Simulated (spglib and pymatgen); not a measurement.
Space group C2/c (No. 15); a = 12.6476 Å, b = 5.2376 Å, c = 16.3460 Å, α = γ = 90.00°, β = 105.60°

```csv
atom,site,symmetry,x,y,z
Nd,8f,1,0.1180,0.7455,0.0373
Te,8f,1,0.1197,0.2747,0.2014
Te,8f,1,0.3696,0.2199,0.1280
O,4e,2,0.0000,0.1492,0.2500
O,8f,1,0.1468,0.0521,0.6713
O,8f,1,0.0252,0.4062,0.1001
O,8f,1,0.4275,0.3795,0.0471
O,8f,1,0.2487,0.4325,0.1282
O,8f,1,0.2924,0.0384,0.5570
```

Primitive lattice vectors (Å):
```
 6.3238  -2.6188   0.0000
 6.3238   2.6188   0.0000
-4.3959   0.0000  15.7438
```

Problem. Compute the reciprocal basis b1, b2, b3 (a_i·b_j = 2π δ_ij).

Solution. rows in 1/Å:
```
 0.4968  -1.1996   0.1387
 0.4968   1.1996   0.1387
 0.0000   0.0000   0.3991
```

Zone volume 0.4757 Å⁻³.

Problem. Reduce the Γ-centred 9×9×3 Monkhorst–Pack mesh by symmetry and time reversal: how many points are left?

Solution. 70 of 243.

The structure is the DFT-relaxed one (GGA, GGA+U or r2SCAN) of Materials Project entry mp-5121. Analysis: spglib and pymatgen, 0.01 Å.
